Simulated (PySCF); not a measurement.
BHN, SMILES [B]=N (connectivity only; charge and spin as stated), charge +1, multiplicity 1.

Coordinates come from a ωB97X-D3(BJ)/def2-TZVPD optimisation. The spin state was assumed, not searched. The isomer is the one that the SMILES or the coordinates give; other isomers of the formula were not compared.

Calculation: TDDFT-B3LYP/def2-TZVPD (PySCF).

Vertical excitations; the highest root listed may be one member of a degenerate set. The molecule is in vacuum. State labels are in the subgroup C2v.

| state | symmetry | energy (eV) | λ (nm) | f | main pairs |
|---|---|---|---|---|---|
| S1 | B1 | 0.47 | 2627 | 0.001 | HOMO→LUMO (degenerate set) |
| S2 | B2 | 0.47 | 2627 | 0.001 | HOMO−1→LUMO (degenerate set) |
| S3 | A1 | 6.98 | 178 | 0.008 | HOMO−2→LUMO 95 % |
| S4 | A2 | 7.39 | 168 | 0.000 | HOMO−1→LUMO+1 50 %, HOMO→LUMO+2 50 % |
| S5 | A1 | 7.48 | 166 | 0.000 | HOMO−1→LUMO+2, HOMO→LUMO+1 (degenerate set) |
| S6 | A2 | 7.48 | 166 | 0.000 | HOMO→LUMO+2, HOMO−1→LUMO+1 (degenerate set) |
| S7 | B1 | 11.43 | 108 | 0.058 | HOMO→LUMO+3 (degenerate set) |
| S8 | B2 | 11.43 | 108 | 0.058 | HOMO−1→LUMO+3 (degenerate set) |
| S9 | A1 | 11.73 | 106 | 0.800 | HOMO−1→LUMO+2 43 %, HOMO→LUMO+1 43 % |
| S10 | B1 | 12.24 | 101 | 0.040 | HOMO→LUMO+4 95 % |
| T1 | A1 | 5.67 | 219 | 0 | HOMO→LUMO+1 40 %, HOMO−1→LUMO+2 40 %, HOMO−2→LUMO 19 % |
| T2 | A1 | 6.41 | 193 | 0 | HOMO−1→LUMO+2, HOMO→LUMO+1 (degenerate set) |
| T3 | A2 | 6.41 | 193 | 0 | HOMO−1→LUMO+1, HOMO→LUMO+2 (degenerate set) |
| T4 | A1 | 6.65 | 186 | 0 | HOMO−2→LUMO 81 % |
Triplets are in the Tamm–Dancoff approximation, which puts them higher than full response would, so one can lie above its singlet here.
